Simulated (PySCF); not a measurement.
Gas-phase reaction: 4 BHCl2 + 2 HCl + N2 ⇌ 2 BCl3.NH3 + 2 BCl2

Computed with PySCF (xtb for GFN2) and rigid-rotor harmonic-oscillator thermochemistry at 1 bar. † marks an energy on the PBE0/def2-TZVP geometry and frequencies; other levels use their own. 6-31G* has spherical d functions here. Open shells (unrestricted): BCl2 (multiplicity 2); the rest are closed-shell singlets. GFN2 has no spin-polarisation term. B3LYP is the form with VWN-RPA correlation. Adducts (BCl3.NH3) have no counterpoise correction, and HF, PBE, BLYP, B3LYP and PBE0 lack dispersion. BCl3.NH3: computed as isolated molecules; such fragments, hydroxides, amides, oligomers or adducts are transient or little studied in the gas. The harmonic model lacks anharmonicity and excited electronic states, which grow with temperature; levels with a mode under 35 cm⁻¹ are left out. Internal rotation in BCl3.NH3 is treated as a harmonic vibration of one conformer, which makes the entropy rough.

ΔH° and ΔS° at 298 K: B3LYP/6-31G* 54 kJ, -435 J/K; BLYP/def2-TZVP† 119 kJ, -435 J/K; GFN2-xTB 68 kJ, -405 J/K; M06-2X/def2-TZVP† -2 kJ, -435 J/K; PBE/def2-SVP -47 kJ, -426 J/K; PBE0/def2-TZVP -23 kJ, -435 J/K.

Task: With the heat capacities included, give log10 K (1 bar) at 500, 600, 800, 1200, 2500 K from B3LYP/6-31G*, BLYP/def2-TZVP†, GFN2-xTB, M06-2X/def2-TZVP†, PBE/def2-SVP, PBE0/def2-TZVP.

Result: 
```json
[
 {"T (K)": "500", "B3LYP/6-31G*": "-28.4", "BLYP/def2-TZVP†": "-35.1", "GFN2-xTB": "-28.2", "M06-2X/def2-TZVP†": "-22.5", "PBE/def2-SVP": "-17.3", "PBE0/def2-TZVP": "-20.3"},
 {"T (K)": "600", "B3LYP/6-31G*": "-27.4", "BLYP/def2-TZVP†": "-33.0", "GFN2-xTB": "-27.0", "M06-2X/def2-TZVP†": "-22.5", "PBE/def2-SVP": "-18.1", "PBE0/def2-TZVP": "-20.7"},
 {"T (K)": "800", "B3LYP/6-31G*": "-26.1", "BLYP/def2-TZVP†": "-30.3", "GFN2-xTB": "-25.3", "M06-2X/def2-TZVP†": "-22.5", "PBE/def2-SVP": "-19.0", "PBE0/def2-TZVP": "-21.1"},
 {"T (K)": "1200", "B3LYP/6-31G*": "-24.8", "BLYP/def2-TZVP†": "-27.6", "GFN2-xTB": "-23.6", "M06-2X/def2-TZVP†": "-22.3", "PBE/def2-SVP": "-19.8", "PBE0/def2-TZVP": "-21.4"},
 {"T (K)": "2500", "B3LYP/6-31G*": "-22.9", "BLYP/def2-TZVP†": "-24.3", "GFN2-xTB": "-21.3", "M06-2X/def2-TZVP†": "-21.7", "PBE/def2-SVP": "-20.2", "PBE0/def2-TZVP": "-21.3"}
]
```
